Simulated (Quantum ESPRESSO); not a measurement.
# Collinear magnetic orders of MnVAs with Quantum ESPRESSO, part 2 of 2

A self-consistent run ends on one state, which hangs on the start. Several orders of MnVAs are started in Quantum ESPRESSO and their energies compared.

Quantum ESPRESSO 7.5; PBE; plane waves with GBRV 1.5 PBE potentials, no spin-orbit coupling.

So far, absolute magnetization (μB): step 2 (run 1 (ferro ++)) 7.39.

**3. Run 2 (antiferro +−)**

pw.py reads:

```python
from ase import Atoms
from ase.calculators.espresso import Espresso, EspressoProfile

atoms = Atoms(['Mn', 'Mn', 'V', 'V', 'As', 'As'],
    cell=[[3.722, 0.0, 0.0],
         [0.0, 3.722, 0.0],
         [0.0, 0.0, 6.483]],
    scaled_positions=[[0.0, 0.5, 0.351],
         [0.5, 0.0, 0.649],
         [0.0, 0.0, 0.0],
         [0.5, 0.5, 0.0],
         [0.0, 0.5, 0.727],
         [0.5, 0.0, 0.273]],
    pbc=True,
    magmoms=[3.5, -3.5, 0.0, 0.0, 0.0, 0.0])
input_data = {
    'control': {'calculation': 'scf', 'prefix': 'pwscf', 'outdir': './tmp', 'disk_io': 'nowf'},
    'system': {'ecutwfc': 40.0, 'ecutrho': 280.0, 'nbnd': 44, 'occupations': 'smearing', 'smearing': 'fd', 'degauss': 0.00734986, 'nspin': 2},
    'electrons': {'conv_thr': 1.2e-08, 'electron_maxstep': 150, 'mixing_beta': 0.3},
}
atoms.calc = Espresso(
    profile=EspressoProfile(command='mpirun -n 2 pw.x -nk 2', pseudo_dir='pseudo'),
    pseudopotentials={'Mn': 'mn_pbe_v1.5.uspp.F.UPF', 'V': 'v_pbe_v1.4.uspp.F.UPF', 'As': 'as_pbe_v1.uspp.F.UPF'},
    input_data=input_data,
    kpts=(8, 8, 4),
    koffset=(0, 0, 0))
atoms.get_potential_energy()
energy = atoms.calc.results['free_energy']
print(f'free energy: {energy:.6f} eV')
print('site moments (muB):', atoms.get_magnetic_moments().round(3))
```

Launch:

```console
> OMP_NUM_THREADS=1 python3 pw.py > pw.log
```

Log:

```text
[banner, memory and clock lines left out]
free energy: -10792.625391 eV
site moments (muB): [ 3.227 -3.227 -0.    -0.    -0.008  0.008]

--- espresso.pwo ---
Program PWSCF v.7.5 starts

Warning: card &CELL ignored
Warning: card &FCP ignored
Warning: card &RISM ignored

     Message from routine setup:
     using ibrav=0 with symmetry is DISCOURAGED, use correct ibrav instead

     bravais-lattice index     =            0
     lattice parameter (alat)  =       7.0336  a.u.
     unit-cell volume          =     606.0736 (a.u.)^3
     number of atoms/cell      =            6
     number of atomic types    =            4
     number of electrons       =        66.00
     number of Kohn-Sham states=           44
     kinetic-energy cutoff     =      40.0000  Ry
     charge density cutoff     =     280.0000  Ry
     scf convergence threshold =      1.2E-08
     mixing beta               =       0.3000
     number of iterations used =            8  plain     mixing
     Exchange-correlation= SLA  PW   PBE  PBE
                           (   1   4   3   4   0   0   0)

     celldm(1)=   7.033561  celldm(2)=   0.000000  celldm(3)=   0.000000
     celldm(4)=   0.000000  celldm(5)=   0.000000  celldm(6)=   0.000000

     crystal axes: (cart. coord. in units of alat)
               a(1) = (   1.000000   0.000000   0.000000 )
               a(2) = (   0.000000   1.000000   0.000000 )
               a(3) = (   0.000000   0.000000   1.741805 )

     reciprocal axes: (cart. coord. in units 2 pi/alat)
               b(1) = (  1.000000  0.000000  0.000000 )
               b(2) = (  0.000000  1.000000  0.000000 )
               b(3) = (  0.000000  0.000000  0.574117 )

     PseudoPot. # 1 for Mn read from file:
     mn_pbe_v1.5.uspp.F.UPF
     Pseudo is Ultrasoft + core correction, Zval = 15.0

     PseudoPot. # 2 for Mn read from file:
     mn_pbe_v1.5.uspp.F.UPF
     Pseudo is Ultrasoft + core correction, Zval = 15.0

     PseudoPot. # 3 for V  read from file:
     v_pbe_v1.4.uspp.F.UPF
     Pseudo is Ultrasoft + core correction, Zval = 13.0

     PseudoPot. # 4 for As read from file:
     as_pbe_v1.uspp.F.UPF
     Pseudo is Ultrasoft + core correction, Zval =  5.0

     atomic species   valence    mass     pseudopotential
     Mn               15.00    54.93804     Mn( 1.00)
     Mn1              15.00    54.93804     Mn( 1.00)
     V                13.00    50.94150     V ( 1.00)
     As                5.00    74.92159     As( 1.00)

     Starting magnetic structure
     atomic species   magnetization
     Mn              0.233
     Mn1            -0.233
     V               0.000
     As              0.000

      8 Sym. Ops. (no inversion) found ( 4 have fractional translation)

   Cartesian axes

     site n.     atom                  positions (alat units)
         1        Mn     tau(   1) = (   0.0000000   0.5000000   0.6113737  )
         2        Mn1    tau(   2) = (   0.5000000   0.0000000   1.1304318  )
         3        V      tau(   3) = (   0.0000000   0.0000000   0.0000000  )
         4        V      tau(   4) = (   0.5000000   0.5000000   0.0000000  )
         5        As     tau(   5) = (   0.0000000   0.5000000   1.2662926  )
         6        As     tau(   6) = (   0.5000000   0.0000000   0.4755129  )

     number of k points=    45  Fermi-Dirac smearing, width (Ry)=  0.0073
                       cart. coord. in units 2pi/alat
        k(    1) = (   0.0000000   0.0000000   0.0000000), wk =   0.0039062
        k(    2) = (   0.0000000   0.0000000   0.1435292), wk =   0.0078125
        k(    3) = (   0.0000000   0.0000000  -0.2870585), wk =   0.0039062
        k(    4) = (   0.0000000   0.1250000   0.0000000), wk =   0.0156250
        k(    5) = (   0.0000000   0.1250000   0.1435292), wk =   0.0312500
        [... 40 further k-points ...]

     Dense  grid:    47925 G-vectors     FFT dimensions: (  40,  40,  72)

     Smooth grid:    20697 G-vectors     FFT dimensions: (  30,  30,  50)

     Check: negative core charge=   -0.000023
     Generating pointlists ...
     new r_m :   0.2702 (alat units)  1.9001 (a.u.) for type    1
     new r_m :   0.2702 (alat units)  1.9001 (a.u.) for type    2
     new r_m :   0.2846 (alat units)  2.0020 (a.u.) for type    3
     new r_m :   0.2702 (alat units)  1.9001 (a.u.) for type    4

     Initial potential from superposition of free atoms

     starting charge      64.9969, renormalised to      66.0000

     negative rho (up, down):  1.167E-03 1.167E-03
     Starting wfcs are   54 randomized atomic wfcs

     Self-consistent Calculation

     iteration #  1     ecut=    40.00 Ry     beta= 0.30
     Davidson diagonalization with overlap
     ethr =  1.00E-02,  avg # of iterations =  2.2

     negative rho (up, down):  1.349E-03 1.349E-03

     total energy              =    -792.96648347 Ry
     estimated scf accuracy    <       1.17392265 Ry

     total magnetization       =    -0.00 Bohr mag/cell
     absolute magnetization    =     6.72 Bohr mag/cell

     iteration #  2     ecut=    40.00 Ry     beta= 0.30
     Davidson diagonalization with overlap
     ethr =  1.78E-03,  avg # of iterations =  2.8

     negative rho (up, down):  1.288E-03 1.288E-03

     total energy              =    -792.66939882 Ry
     estimated scf accuracy    <       5.60218791 Ry

     total magnetization       =     0.00 Bohr mag/cell
     absolute magnetization    =     7.06 Bohr mag/cell

     [... further iterations left out ...]

     iteration # 14     ecut=    40.00 Ry     beta= 0.30
     Davidson diagonalization with overlap
     ethr =  1.35E-10,  avg # of iterations =  3.5

     negative rho (up, down):  1.343E-03 1.343E-03

     total energy              =    -793.24340459 Ry
     estimated scf accuracy    <       0.00000003 Ry

     total magnetization       =    -0.00 Bohr mag/cell
     absolute magnetization    =     7.59 Bohr mag/cell

     iteration # 15     ecut=    40.00 Ry     beta= 0.30
     Davidson diagonalization with overlap
     ethr =  4.46E-11,  avg # of iterations =  3.2

     negative rho (up, down):  1.343E-03 1.343E-03

     Magnetic moment per site  (integrated on atomic sphere of radius R)
     atom   1 (R=0.270)  charge= 13.0735  magn=  3.2269
     atom   2 (R=0.270)  charge= 13.0736  magn= -3.2269
     atom   3 (R=0.285)  charge= 11.2117  magn= -0.0000
     atom   4 (R=0.285)  charge= 11.2117  magn= -0.0000
     atom   5 (R=0.270)  charge=  2.7445  magn= -0.0080
     atom   6 (R=0.270)  charge=  2.7445  magn=  0.0080

     End of self-consistent calculation

     [... lines left out ...]
     the Fermi energy is    14.0998 ev

!    total energy              =    -793.24340462 Ry
     estimated scf accuracy    <       0.00000001 Ry
     smearing contrib. (-TS)   =      -0.00875976 Ry
     internal energy E=F+TS    =    -793.23464486 Ry

     The total energy is F=E-TS. E is the sum of the following terms:
     one-electron contribution =    -364.51701529 Ry
     hartree contribution      =     211.47662776 Ry
     xc contribution           =    -156.05910564 Ry
     ewald contribution        =    -484.13515168 Ry

     total magnetization       =    -0.00 Bohr mag/cell
     absolute magnetization    =     7.59 Bohr mag/cell

     convergence has been achieved in  15 iterations
```

Run time: 75 s. Hardware: 2 MPI ranks of Intel Xeon 6975P-C (Granite Rapids), shared host; peak memory 0.56 GiB.

Spin moment in the atom's sphere by atom:

| atom | spin moment in the atom's sphere (μB) |
| --- | --- |
| Mn1 | 3.23 |
| Mn2 | -3.23 |
| V3 | 0.00 |
| V4 | 0.00 |
| As5 | -0.01 |
| As6 | 0.01 |

This step gave:

| Quantity | Value |
| --- | --- |
| smearing term TS | 0.1192 eV |
| magnetization | 0 μB |
| absolute magnetization | 7.588 μB |
| final state | antiferromagnetic |

**4. Start 3: no spin polarisation**

Edit pw.py of step 3 so:

```diff
@@ -13,7 +13,6 @@
          [0.5, 0.0, 0.273]],
-    pbc=True,
-    magmoms=[3.5, -3.5, 0.0, 0.0, 0.0, 0.0])
+    pbc=True)
 input_data = {
     'control': {'calculation': 'scf', 'prefix': 'pwscf', 'outdir': './tmp', 'disk_io': 'nowf'},
-    'system': {'ecutwfc': 40.0, 'ecutrho': 280.0, 'nbnd': 44, 'occupations': 'smearing', 'smearing': 'fd', 'degauss': 0.00734986, 'nspin': 2},
+    'system': {'ecutwfc': 40.0, 'ecutrho': 280.0, 'nbnd': 44, 'occupations': 'smearing', 'smearing': 'fd', 'degauss': 0.00734986},
     'electrons': {'conv_thr': 1.2e-08, 'electron_maxstep': 150, 'mixing_beta': 0.3},
@@ -29,2 +28 @@
 print(f'free energy: {energy:.6f} eV')
-print('site moments (muB):', atoms.get_magnetic_moments().round(3))
```

Launch:

```console
> OMP_NUM_THREADS=1 python3 pw.py > pw.log
```

Log:

```text
     [... lines left out ...]
free energy: -10791.086775 eV
--- espresso.pwo ---
Program PWSCF v.7.5 starts
     [... lines left out ...]
     number of atoms/cell      =            6
     [... lines left out ...]
     number of electrons       =        66.00
     number of Kohn-Sham states=           44
     kinetic-energy cutoff     =      40.0000  Ry
     charge density cutoff     =     280.0000  Ry
     scf convergence threshold =      1.2E-08
     [... lines left out ...]
     16 Sym. Ops., with inversion, found ( 8 have fractional translation)
     [... lines left out ...]
     number of k points=    45  Fermi-Dirac smearing, width (Ry)=  0.0073
     [... lines left out ...]
     iteration # 13     ecut=    40.00 Ry     beta= 0.30
     [... lines left out ...]
     the Fermi energy is    13.6854 ev
!    total energy              =    -793.13031844 Ry
     estimated scf accuracy    <       0.00000001 Ry
     smearing contrib. (-TS)   =      -0.01928351 Ry
     [... lines left out ...]
     convergence has been achieved in  13 iterations
```

It took 35 s on 2 MPI ranks; peak memory 0.46 GiB; 69 s of CPU time.

Numbers from this step:

| Quantity | Value |
| --- | --- |
| smearing term TS | 0.2624 eV |
| final state | non-magnetic (no spin polarisation) |

**5. What a mistake does**

One input was spoiled on purpose, to see how the program answers.

pw.in reads:

```
&CONTROL
  calculation = 'scf'
  prefix = 'pwscf'
  outdir = './tmp'
  pseudo_dir = './pseudo'
  disk_io = 'nowf'
/
&SYSTEM
  ibrav = 0
  nat = 6
  ntyp = 3
  ecutwfc = 40
  ecutrho = 280
  nbnd = 47
  occupations = 'smearing'
  smearing = 'fd'
  degaus = 0.00734986
  nspin = 2
  starting_magnetization(1) = 0.2333
  starting_magnetization(2) = 0
  starting_magnetization(3) = 0
/
&ELECTRONS
  conv_thr = 1.2d-08
  electron_maxstep = 60
  mixing_beta = 0.3
/
ATOMIC_SPECIES
Mn     54.9380 mn_pbe_v1.5.uspp.F.UPF
V      50.9415 v_pbe_v1.4.uspp.F.UPF
As     74.9216 as_pbe_v1.uspp.F.UPF
CELL_PARAMETERS angstrom
   3.7220000000    0.0000000000    0.0000000000
   0.0000000000    3.7220000000    0.0000000000
   0.0000000000    0.0000000000    6.4830000000
ATOMIC_POSITIONS crystal
Mn      0.0000000000    0.5000000000    0.3510000000
Mn      0.5000000000    0.0000000000    0.6490000000
V       0.0000000000    0.0000000000    0.0000000000
V       0.5000000000    0.5000000000    0.0000000000
As      0.0000000000    0.5000000000    0.7270000000
As      0.5000000000    0.0000000000    0.2730000000
K_POINTS automatic
8 8 4 0 0 0
```

Launch:

```console
> OMP_NUM_THREADS=1 mpirun -n 2 pw.x -nk 2 -in pw.in > pw.out
```

Log:

```text
     [... lines left out ...]
Program PWSCF v.7.5 starts
     Error in routine  read_namelists (1):
      bad line in namelist &system: "  degaus = 0.00734986" (error could be in the previous line)
 %%%%%%%%%%%%%%%%%%%%%%%%%%%%%%%%%%%%%%%%%%%%%%%%%%%%%%%%%%%%%%%%%%%%%%%%%%%%%%
     stopping ...
```

Wall time 0.59 s (2 MPI ranks); peak memory 0.05 GiB.

The run ended with an error.

The program's message: “read_namelists (1): bad line in namelist &system: " degaus = 0.00734986" (error could be in the previous line)”

A key was misspelt on purpose.

**6. The states side by side**

An order is kept where moments of 0.15 μB or more survive with the typed signs; meshes match where a doubled cell samples the same k points as the first cell.

Orders:

```csv
start,final state,typed order kept,energy over the lowest (meV a seeded atom),largest site moment (μB),net moment (μB a cell of the first run),mesh matched,CPU time (s)
ferro ++,ferromagnetic,yes,184.5,3.242,6.76,yes,146.7
antiferro +-,antiferromagnetic,yes,0,3.227,0,yes,148.4
no spin polarisation,non-magnetic,-,769.3,0,0,yes,68.78
```

**7. Outcome**

* lowest state found: antiferromagnetic (from antiferro +-)
* largest site moment: 3.23 μB
* next state with moments: ferromagnetic, 185 meV a seeded atom higher
* state without moments: 769 meV a seeded atom higher

**Reading.** Forming the moments gains more than four times the spread of the orders, as local moments do. Only these 3 starts were compared; other wavevectors, canted and longer-period orders were not. Energies are free energies at an electronic temperature of 1160 K, which lowers moments and differences where the moments are itinerant.

[Logs and program files are shortened in this print: banners, set-up blocks, solver, clock and traceback lines can be left out without a mark of their own.]

[Logs are printed without paths, hosts, clocks, repeated set-up lines and the standing remarks that a program may print on its own settings, such as how far it seeks lower states.]

[Hosts, paths, dates, database ids (printed as entryN), source tags and the programs' standing remarks are cut or masked in the printed files.]

[Where a cell is said to come from a database of computed structures, the database is the Materials Project.]
